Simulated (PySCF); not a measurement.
Gas-phase reaction: 4 ethylsilane + 3 C3H4 (allene) ⇌ 4 (CH3)3Si + C5H8 (cyclic)

Computed with PySCF (xtb for GFN2) and rigid-rotor harmonic-oscillator thermochemistry at 1 bar. † marks an energy on the PBE0/def2-TZVP geometry and frequencies; other levels use their own. CCSD(T) freezes the core. Open shells (unrestricted): (CH3)3Si (multiplicity 2); the rest are closed-shell singlets. GFN2 has no spin-polarisation term. B3LYP is the form with VWN-RPA correlation. (CH3)3Si: computed as isolated molecules; such fragments, hydroxides, amides, oligomers or adducts are transient or little studied in the gas. CCSD(T) isn't extrapolated to the basis-set limit. The harmonic model lacks anharmonicity and excited electronic states, which grow with temperature; levels with a mode under 35 cm⁻¹ are left out. Internal rotation in ethylsilane, (CH3)3Si is treated as a harmonic vibration of one conformer, which makes the entropy rough.

```
level              ΔE electronic, kJ  ΔH°(298 K), kJ  ΔS°(298 K), J/K  ΔG°(2000 K), kJ
-----------------  -----------------  --------------  ---------------  ---------------
B3LYP/def2-TZVP†                -279            -201             -280              330
BLYP/def2-TZVP†                 -222            -145             -280              387
CCSD(T)/def2-SVP†               -299            -222             -280              310
GFN2-xTB                         136             238             -257              767
PBE/def2-SVP                    -357            -281             -275              239
PBE0/def2-TZVP                  -425            -348             -280              184
```
ΔH° is lowest at PBE0/def2-TZVP and highest at GFN2-xTB. No reference value is set beside these.
